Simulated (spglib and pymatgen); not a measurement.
YNO₄: one structure

Space group Aem2 (No. 39); a = 10.0954 Å, b = 5.5114 Å, c = 5.6763 Å, α = 90.00°, β = 90.00°, γ = 90.00°

```csv
atom,site,symmetry,x,y,z
Y,4c,.m.,0.1128,0.2500,0.5490
N,4c,.m.,0.6682,0.2500,0.4110
O,4a,..2,0.0000,0.0000,0.2879
O,4c,.m.,0.4309,0.2500,0.0305
O,8d,1,0.7268,0.0522,0.3393
```

Problem. List the strongest reflections for Cu Kα radiation (λ = 1.54184 Å).

Solution. Simulated powder pattern, Cu Kα, λ = 1.54184 Å (kinematic, ideal powder, no thermal factors, no anomalous dispersion; the 30 strongest lines at most, above 1 %, up to 2θ = 90°):

| 2θ (°) | d (Å) | I/Imax (%) | hkl |
|---|---|---|---|
| 8.76 | 10.095 | 100 | (100) |
| 24.17 | 3.682 | 25 | (111) |
| 28.68 | 3.113 | 100 | (211) |
| 31.52 | 2.838 | 6.7 | (002) |
| 32.49 | 2.756 | 8.5 | (020) |
| 32.78 | 2.732 | 5.6 | (102) |
| 35.01 | 2.563 | 19 | (311) |
| 36.31 | 2.474 | 3.9 | (202) |
| 41.63 | 2.170 | 9.8 | (302) |
| 42.40 | 2.132 | 5.9 | (320) |
| 42.49 | 2.127 | 3.5 | (411) |
| 44.89 | 2.019 | 4.3 | (500) |
| 45.90 | 1.977 | 21 | (022) |
| 46.82 | 1.940 | 9.5 | (122) |
| 48.25 | 1.886 | 14 | (402) |
| 48.94 | 1.861 | 15 | (420) |
| 51.89 | 1.762 | 6.9 | (113) |
| 53.18 | 1.722 | 4.1 | (131) |
| 54.39 | 1.687 | 10 | (213) |
| 55.65 | 1.652 | 13 | (231) |
| 56.50 | 1.629 | 3.7 | (520) |
| 58.41 | 1.580 | 3.7 | (313) |
| 59.38 | 1.556 | 3.5 | (422) |
| 59.60 | 1.551 | 3.8 | (331) |
| 59.73 | 1.548 | 5.1 | (611) |
| 66.15 | 1.413 | 3.9 | (522) |
| 69.36 | 1.355 | 5.4 | (711) |
| 74.39 | 1.275 | 4.6 | (233) |
| 86.18 | 1.128 | 3.8 | (424) |
| 87.72 | 1.113 | 3.6 | (442) |

Coordinates from mp-1216049 of the Materials Project (computed, not measured). (spglib and pymatgen; tolerance 0.01 Å.)
